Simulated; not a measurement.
# Relaxing random alloy of the monoclinic HfO2-TiO2 line, x = 0.25 (96 atoms)

How does random alloy of the monoclinic HfO2-TiO2 line, x = 0.25 (96 atoms) relax, and what do bonds, charges and levels look like afterwards?

Main program and level: unnamed code; Kohn-Sham DFT, PBE, PAW (set soft_2), plane waves.

**1. Set-up**

The cell holds 96 atoms: 24 Hf, 64 O and 8 Ti. Its edges and angles: a = 10.152 Å, b = 10.250 Å, c = 10.507 Å, α = 90.0°, β = 99.6°, γ = 90.0°. It derives from HfO2 (monoclinic HfO2-TiO2) and TiO2, repeated 2×2×2. Monoclinic HfO2-TiO2: 96 atoms, 8 of 32 Hf sites given to Ti at random, cell and internal coordinates interpolated linearly between the end members (Vegard's rule); not relaxed, displaced by a Gaussian of 0.02 Å. Lattice constants are starting values near those of PBE.

Limits known from the start: The host structure and its lattice constant were typed by rule, without a check against the phase diagram. Spin–orbit coupling is left out, which matters for the levels of the heavy elements.

**2. Single point at the start**

A single point comes first, to see the forces before anything moves.

Contents of input.yaml:

```yaml
crystal:
  lattice:
    - [10.1515, 0.0, 0.0]
    - [0.0, 10.25025, 0.0]
    - [-1.75224, 0.0, 10.35986]
  atoms:
    - { symbol: Hf, position: [0.14077, 0.01866, 0.10298] }
    - { symbol: Hf, position: [0.35937, 0.27154, 0.14156] }
    - { symbol: Hf, position: [0.36579, 0.47866, 0.39662] }
    - { symbol: Hf, position: [0.13657, 0.233, 0.35002] }
    - { symbol: O, position: [0.03674, 0.16525, 0.17569] }
    - { symbol: O, position: [0.46054, 0.41566, 0.07481] }
    - { symbol: O, position: [0.46272, 0.33514, 0.32438] }
    - { symbol: O, position: [0.03942, 0.08576, 0.42447] }
    - { symbol: O, position: [0.22623, 0.37767, 0.23976] }
    - { symbol: O, position: [0.27383, 0.12848, 0.01102] }
    - { symbol: O, position: [0.27391, 0.12023, 0.25867] }
    - { symbol: O, position: [0.22283, 0.36969, 0.48998] }
    - { symbol: Ti, position: [0.1361, 0.02031, 0.6072] }
    - { symbol: Hf, position: [0.36342, 0.26948, 0.64429] }
    - { symbol: Hf, position: [0.36079, 0.48345, 0.8961] }
    - { symbol: Hf, position: [0.13719, 0.23052, 0.85805] }
    - { symbol: O, position: [0.03734, 0.1672, 0.67408] }
    - { symbol: O, position: [0.46219, 0.41377, 0.57583] }
    - { symbol: O, position: [0.46287, 0.33514, 0.82812] }
    - { symbol: O, position: [0.03913, 0.08456, 0.92521] }
    - { symbol: O, position: [0.22318, 0.38144, 0.74099] }
    - { symbol: O, position: [0.27489, 0.12995, 0.50985] }
    - { symbol: O, position: [0.27846, 0.12397, 0.76422] }
    - { symbol: O, position: [0.22158, 0.36818, 0.98903] }
    - { symbol: Hf, position: [0.13817, 0.52156, 0.10461] }
    - { symbol: Ti, position: [0.35854, 0.76925, 0.1476] }
    - { symbol: Hf, position: [0.36263, 0.98164, 0.39557] }
    - { symbol: Hf, position: [0.13749, 0.73051, 0.35479] }
    - { symbol: O, position: [0.03717, 0.66623, 0.17221] }
    - { symbol: O, position: [0.46412, 0.91624, 0.07868] }
    - { symbol: O, position: [0.46524, 0.83436, 0.32578] }
    - { symbol: O, position: [0.03577, 0.58483, 0.42365] }
    - { symbol: O, position: [0.22362, 0.87909, 0.2388] }
    - { symbol: O, position: [0.27728, 0.62813, 0.01236] }
    - { symbol: O, position: [0.27593, 0.62216, 0.25789] }
    - { symbol: O, position: [0.22452, 0.87244, 0.48816] }
    - { symbol: Ti, position: [0.13677, 0.51991, 0.60135] }
    - { symbol: Ti, position: [0.36258, 0.7715, 0.64434] }
    - { symbol: Hf, position: [0.36293, 0.97759, 0.89593] }
    - { symbol: Ti, position: [0.1347, 0.73234, 0.85479] }
    - { symbol: O, position: [0.03738, 0.66449, 0.67596] }
    - { symbol: O, position: [0.46729, 0.91237, 0.57889] }
    - { symbol: O, position: [0.46581, 0.83466, 0.82418] }
    - { symbol: O, position: [0.0385, 0.58365, 0.92233] }
    - { symbol: O, position: [0.22234, 0.88007, 0.74153] }
    - { symbol: O, position: [0.27389, 0.63002, 0.50779] }
    - { symbol: O, position: [0.27702, 0.62109, 0.75964] }
    - { symbol: O, position: [0.22455, 0.8727, 0.99145] }
    - { symbol: Hf, position: [0.63882, 0.02012, 0.10415] }
    - { symbol: Hf, position: [0.8637, 0.2703, 0.14732] }
    - { symbol: Hf, position: [0.86199, 0.4754, 0.39801] }
    - { symbol: Hf, position: [0.64203, 0.23101, 0.35381] }
    - { symbol: O, position: [0.53674, 0.16577, 0.17353] }
    - { symbol: O, position: [0.96046, 0.41499, 0.07458] }
    - { symbol: O, position: [0.96366, 0.33342, 0.32746] }
    - { symbol: O, position: [0.53673, 0.08592, 0.42391] }
    - { symbol: O, position: [0.7286, 0.3753, 0.23875] }
    - { symbol: O, position: [0.77719, 0.13393, 0.00952] }
    - { symbol: O, position: [0.77603, 0.12056, 0.26257] }
    - { symbol: O, position: [0.72383, 0.37233, 0.48938] }
    - { symbol: Hf, position: [0.63541, 0.02046, 0.60497] }
    - { symbol: Hf, position: [0.86459, 0.26963, 0.64481] }
    - { symbol: Hf, position: [0.86345, 0.48062, 0.89654] }
    - { symbol: Hf, position: [0.63773, 0.23241, 0.85471] }
    - { symbol: O, position: [0.54097, 0.16817, 0.67477] }
    - { symbol: O, position: [0.95993, 0.41718, 0.57731] }
    - { symbol: O, position: [0.96446, 0.33604, 0.82573] }
    - { symbol: O, position: [0.53927, 0.0829, 0.92727] }
    - { symbol: O, position: [0.72133, 0.37556, 0.73681] }
    - { symbol: O, position: [0.7744, 0.12682, 0.51378] }
    - { symbol: O, position: [0.77523, 0.11838, 0.76215] }
    - { symbol: O, position: [0.72364, 0.36859, 0.99169] }
    - { symbol: Hf, position: [0.63945, 0.519, 0.10672] }
    - { symbol: Hf, position: [0.86267, 0.773, 0.14697] }
    - { symbol: Ti, position: [0.86491, 0.98036, 0.39365] }
    - { symbol: Hf, position: [0.64251, 0.72909, 0.35362] }
    - { symbol: O, position: [0.5357, 0.6656, 0.17397] }
    - { symbol: O, position: [0.96399, 0.91729, 0.07996] }
    [... 12 atom lines left out ...]
    - { symbol: O, position: [0.9649, 0.83701, 0.82796] }
    - { symbol: O, position: [0.53845, 0.58229, 0.92182] }
    - { symbol: O, position: [0.72158, 0.8814, 0.73951] }
    - { symbol: O, position: [0.77811, 0.62747, 0.50916] }
    - { symbol: O, position: [0.77571, 0.6228, 0.76012] }
    - { symbol: O, position: [0.72497, 0.87103, 0.99034] }
kpoints:
  mp_grid: { grid: [2, 2, 2] }
hamiltonian:
  xc: pbe
scf:
  occupations: { method: fermi_dirac, width: 0.025 }
output:
  forces: true
```

Launch:

```bash
> dft run input.yaml --threads 6 --pin off --max-ram 102400MiB --backend cuda --events-out ev --progress --plain --runs-dir out
```

Numbers of over 12 decimals in the logs are rounded to 6 here.

What it wrote:

```text
Engine: dft, x86_64-unknown-linux-gnu
Pseudopotentials: kind: paw
Pseudopotential: Hf, paw, valence charge 26, recommended cutoff 420 eV (normal), Hf.paw
Pseudopotential: O, paw, valence charge 6, recommended cutoff 420 eV (normal), O.paw
Pseudopotential: Ti, paw, valence charge 12, recommended cutoff 420 eV (normal), Ti.paw
Functional definition: PBE
  parameter kappa = 0.804
  parameter beta = 0.066725
  exchange = pbe_x(kappa = kappa, mu = beta*pi^2/3)
  correlation = pbe_c(beta = beta)
concurrent solve slots: 4 of 6 are kept, ahead of what memory takes: no pass of the eigensolver takes more rounds on 4
device memory: the entry about to start is reckoned to put 17.7 GiB on a device that reports 78.0 GiB free
GPU FFT provider: cuFFT
GPU libraries: cuBLAS 13.8.2, cuFFT 12.4.0, cuSOLVER 12.3.4
Crystal: 96 atoms, lattice volume = 1078.000 Å³
Basis set: ecut = 420 eV, 21059 PW (Γ), exchange–correlation on 144×144×144 points (8 copies of the dense FFT grid, shifted against one another)
Bands: 648, of which v1, the nominal top of the filled ones, is band 552 counted from 1 (551 counted from 0)
Symmetry: 1 space group operations
Space group: P1 (ITA 1), of the structure as read, at distance tolerance 1.0e-4 Å
k-points: 8
Non-local potential: Hf, projectors of the file, l = 0: 3, l = 1: 2, l = 2: 2, l = 3: 3
Non-local potential: O, projectors of the file, l = 0: 2, l = 1: 2, l = 2: 1
Non-local potential: Ti, projectors of the file, l = 0: 3, l = 1: 2, l = 2: 3, l = 3: 1
PAW form: soft (Blöchl's): semilocal exchange-correlation on the pseudo side does not see the compensation charge
PAW one-centre angular grid: Hf, 590 points (default); XC on 64 Gauss nodes
PAW one-centre angular grid: O, 110 points (default); XC on 64 Gauss nodes
PAW one-centre angular grid: Ti, 590 points (default); XC on 64 Gauss nodes
Initial density: superposition of atomic densities (neutral atoms: chi_scale 0, normalization atom), corrected by the library's trained network
Initial wavefunctions: pseudopotential atomic-orbital guess
GPU buffer pool allocated for 373248 grid points (all kernels)
GPU transforms: local potential and band sums: pruned to the plane-wave sphere, on 72×72×72
Functional: x = pbe(κ = 0.804, μ = 0.219515), c = pbe(β = 0.066725)
SCF iter   1: F=—  HF=-433782.984127 eV  |F-HF|=—  |Δ(HF+E_count)|=         —  Δρ=4.91e-3  dr2=4.41e-1  ethr=1.77e-3  ⟨swp⟩=4.9  Hψ=15683  notcnv=0  defer=546
preconditioner: auto → Resta (q_TF=auto, 2.739 Å⁻¹)  ε∞=5.8  [insulator: Δε(μ)=2.297 eV  Ē_g=16.722 eV  σ=0.025 eV  W_gap=1.00  n_scr=378 (ndim 8)  ℏωp=36.5 eV  f_vac=0.066  D(μ)=0.00/eV (n_scr^D=0)  ε∞_Penn≈5.8]
SCF iter   2: F=—  HF=-433782.922081 eV  |F-HF|=—  |Δ(HF+E_count)|=   6.20e-2  Δρ=2.51e-3  dr2=7.97e-2  ethr=3.99e-5  ⟨swp⟩=2.0  Hψ=7930  notcnv=0  defer=682
SCF iter   3: F=—  HF=-433782.922039 eV  |F-HF|=—  |Δ(HF+E_count)|=   4.21e-5  Δρ=1.30e-3  dr2=2.50e-2  ethr=7.22e-6  ⟨swp⟩=2.6  Hψ=7127  notcnv=0  defer=618
automatic band count: iteration 3 solves 640 bands in place of 648: the levels show a gap, and the empty bands left out lie too high to hold charge; the band table lists the bands solved (type scf.n_extra_bands for more)
SCF iter   4: F=—  HF=-433782.924921 eV  |F-HF|=—  |Δ(HF+E_count)|=   2.88e-3  Δρ=7.49e-4  dr2=7.21e-3  ethr=2.26e-6  ⟨swp⟩=3.4  Hψ=8842  notcnv=0  defer=618
SCF iter   5: F=—  HF=-433782.912699 eV  |F-HF|=—  |Δ(HF+E_count)|=   1.22e-2  Δρ=3.06e-4  dr2=1.13e-3  ethr=6.53e-7  ⟨swp⟩=2.0  Hψ=8807  notcnv=0  defer=618
SCF iter   6: F=—  HF=-433782.912580 eV  |F-HF|=—  |Δ(HF+E_count)|=   1.19e-4  Δρ=1.44e-4  dr2=2.11e-4  ethr=1.03e-7  ⟨swp⟩=2.0  Hψ=8659  notcnv=0  defer=618
SCF iter   7: F=—  HF=-433782.912628 eV  |F-HF|=—  |Δ(HF+E_count)|=   4.80e-5  Δρ=6.84e-5  dr2=5.40e-5  ethr=1.91e-8  ⟨swp⟩=2.0  Hψ=8678  notcnv=0  defer=618
SCF iter   8: F=—  HF=-433782.920881 eV  |F-HF|=—  |Δ(HF+E_count)|=   8.25e-3  Δρ=2.48e-5  dr2=6.48e-6  ethr=4.89e-9  ⟨swp⟩=2.0  Hψ=9295  notcnv=0  defer=618
SCF iter   9: F=—  HF=-433782.920886 eV  |F-HF|=—  |Δ(HF+E_count)|=   4.86e-6  Δρ=1.63e-5  dr2=2.98e-6  ethr=5.87e-10  ⟨swp⟩=2.0  Hψ=8918  notcnv=0  defer=618
SCF iter  10: F=—  HF=-433782.920887 eV  |F-HF|=—  |Δ(HF+E_count)|=   8.21e-7  Δρ=5.01e-6  dr2=3.28e-7  ethr=2.70e-10  ⟨swp⟩=2.0  Hψ=8678  notcnv=0  defer=618
SCF iter  11: F=—  HF=-433782.920887 eV  |F-HF|=—  |Δ(HF+E_count)|=   9.48e-8  Δρ=3.57e-6  dr2=1.54e-7  ethr=9.06e-12  ⟨swp⟩=4.0  Hψ=16988  notcnv=0
SCF iter  12: F=-433782.920887 eV  HF=-433782.920887 eV  |F-HF|=7.22e-9  |Δ(HF+E_count)|=   2.85e-9  Δρ=1.38e-6  dr2=2.57e-8  ethr=9.06e-12  ⟨swp⟩=3.0  Hψ=13984  notcnv=0
SCF 1 converged in 12 iterations: F = -433782.920887 eV  dr2 = 2.57e-8
  greatest PAW one-centre occupation: 0.999 electrons in one spin orbital (limit 2), on the Ti atom at site 25 (counted from 0), in its partial waves of l = 0
SCF converged after 12 iterations
Free energy (F): -433782.920887 eV
Harris-Foulkes:  -433782.920887 eV  (|F-HF|=7.22e-9)
Internal energy: -433782.920887 eV  (E = F + TS)
E sigma→0 (E₀):  -433782.920887 eV
Fermi energy:    14.062630 eV
--- Per-component energies (eV) ---
  E_band       = -1669.079205
  E_kinetic    = 23532.968092
  E_local      = -170512.718884  (includes V_loc(G=0)·N_el)
  E_nonlocal   = -26724.975691
  E_hartree    = 77452.653163
  E_xc         = -12724.659130
  E_vxc        = -13419.963625  (∫ρ·V_xc dr)
  E_paw        = -184743.726625  (= ΣΔE_a)
  E_vpaw       = 30550.152576  (= ΣTr[D̂ρ^β])
  E_aug_tail   = 0.159498  (compensation charges beyond the density's cutoff)
  E_ewald      = -140062.621310
  E_smearing   = -0.000000  (= −TS)
  E_closure    = 0.000000  (closes the sum)
  Σ components = -433782.920887   (vs F -433782.920887, Δ=0.00e0)
--- Forces (eV/Å), atoms counted from 1 ---
  atom   1  Hf    -0.03774431     0.23066359     0.74713201
  atom   2  Hf     0.34538411    -0.55019839     0.69056159
  atom   3  Hf    -1.09547828     0.13011322    -0.27348912
  atom   4  Hf     0.94206214    -0.49164658     1.04202453
  atom   5  O     -0.37637808    -0.04836738    -0.68836391
  atom   6  O      0.82776105     0.43854396     0.44732782
  atom   7  O      0.85065939    -0.46286298     0.18457117
  atom   8  O     -1.93112142    -1.89724578     0.65547295
  atom   9  O     -0.60416665     0.39995219    -0.29602081
  atom  10  O      0.70880894    -0.11187728    -0.10853515
  atom  11  O      0.49411645     0.03333471     0.14926321
  atom  12  O     -0.40822844     0.97001646     0.39840028
  atom  13  Ti    -0.32657710     0.76820113    -0.45037838
  atom  14  Hf    -1.17283693    -0.11184757     0.68523564
[...]
atom  95  O      0.19937416     0.27889745    -0.87600798
  atom  96  O     -0.13083729     0.12278406    -0.08912460
  max |Σ_I F_I| component: 4.34e-5 eV/Å
```

The job ended after 8.3 s (1 × NVIDIA H100 80GB HBM3 with 6 threads of AMD EPYC 7R13 (Zen 3), shared host; peak memory 1.4 GiB; 12 s of CPU time).

The column dr2 measures how far the density is from self-consistency, as an energy; F and HF (Harris–Foulkes) agree once it is small.

That memory is the host's; the program planned up to 17.7 GiB on the GPU.

Numbers from this run:

| Property | Result |
| --- | --- |
| free energy | -433782.9209 eV |
| free energy per atom | -4518.5721 eV/atom |
| SCF cycles | 12 |
| r.m.s. force component | 0.7069 eV/Å |
| longest force | 2.785 eV/Å |
| Fermi energy | 14.06 eV |

The r.m.s. force component of 0.71 eV/Å sets the starting point.

Neighbours are counted within 2.82 Å (O-Hf), 2.68 Å (O-Ti).

Length of the force by element and coordination:

| element | coordination | atoms | mean length of the force (eV/Å) | spread | least | most |
| --- | --- | --- | --- | --- | --- | --- |
| Hf | all | 24 | 0.977 | 0.353 | 0.455 | 1.49 |
| O | all | 64 | 1.16 | 0.624 | 0.200 | 2.79 |
| O | 3 | 32 | 1.29 | 0.771 | 0.216 | 2.79 |
| O | 4 | 32 | 1.03 | 0.389 | 0.200 | 1.79 |
| Ti | all | 8 | 0.830 | 0.363 | 0.302 | 1.34 |

(Part 1 of 4 ends here.)

[Logs are printed without paths, hosts, clocks, repeated set-up lines and the standing remarks that a program may print on its own settings, such as how far it seeks lower states.]

[Hosts, paths, dates, database ids (printed as entryN), source tags and the programs' standing remarks are cut or masked in the printed files.]
